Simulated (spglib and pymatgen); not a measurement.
Sc₂(Ni₇B₂)₃ in Fm-3m

Space group Fm-3m (No. 225); a = b = c = 10.4668 Å, α = β = γ = 90.00°

```json
[
 {"atom": "Sc", "site": "8c", "symmetry": "-43m", "x": "0.2500", "y": "0.2500", "z": "0.2500"},
 {"atom": "Ni", "site": "4b", "symmetry": "m-3m", "x": "0.5000", "y": "0.5000", "z": "0.5000"},
 {"atom": "Ni", "site": "32f", "symmetry": ".3m", "x": "0.1146", "y": "0.1146", "z": "0.1146"},
 {"atom": "Ni", "site": "48i", "symmetry": "m.m2", "x": "0.1691", "y": "0.1691", "z": "0.5000"},
 {"atom": "B", "site": "24e", "symmetry": "4m.m", "x": "0.0000", "y": "0.0000", "z": "0.2294"}
]
```

Task: Describe the stacking of atomic layers parallel to (110) and the surface mesh of an ideal cut.

Result: Surface mesh 7.401 Å × 10.467 Å, angle 90.0°, area 77.47 Å². The stacking repeats (up to a lateral shift) every 3.701 Å. Layers (atoms within 0.1 Å grouped), per mesh:

| layer | height (Å) | atoms | gap to next (Å) |
|---|---|---|---|
| 1 | 0.00 | Ni7 Sc2 B2 | 1.24 |
| 2 | 1.24 | Ni5 | 0.46 |
| 3 | 1.70 | Ni2 B2 | 0.31 |
| 4 | 2.00 | B2 Ni2 | 0.46 |
| 5 | 2.46 | Ni5 | 1.24 |

Coordinates from mp-647205 of the Materials Project (computed, not measured). By spglib and pymatgen, symprec 0.01 Å.
